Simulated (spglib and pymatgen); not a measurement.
Film: Re3B, Cmcm (No. 63), a = 2.9048 Å, b = 9.3533 Å, c = 7.3049 Å, α = β = γ = 90.00°.

Substrate: SrTiO3, Pm-3m (No. 221), a = b = c = 3.9127 Å, α = β = γ = 90.00°; face (111).

### Question
Find a small coincidence cell for low-index faces of Re3B on SrTiO3 (111), and its misfit.

### Answer
One answer among several that fit: lattice matching after Zur and McGill, cells up to 250 Å², about 3 % in length and 1 % in angle, strain as put on the film; geometry alone, chemistry at the interface ignored.

| film face | film meshes | substrate meshes | area (Å²) | side 1 (Å) | side 2 (Å) | angle (°) | strain 1 (%) | strain 2 (%) |
|---|---|---|---|---|---|---|---|---|
| (100) | 3 | 8 | 212.1 | 9.58 | 22.13 | 90.0 | +2.5 | +1.0 |
| (010) | none | – | – | – | – | – | – | – |
| (001) | 13 | 7 | 185.6 | 9.58 | 19.95 | 76.1 | +2.5 | +2.6 |
| (110) | 6 | 8 | 212.1 | 9.58 | 22.13 | 90.0 | -2.1 | +1.0 |

SrTiO3: Coordinates from mp-5229 of the Materials Project (computed, not measured).

The structure is the DFT-relaxed one (GGA, GGA+U or r2SCAN) of Materials Project entry mp-15671. Worked out with spglib and pymatgen to 0.01 Å.
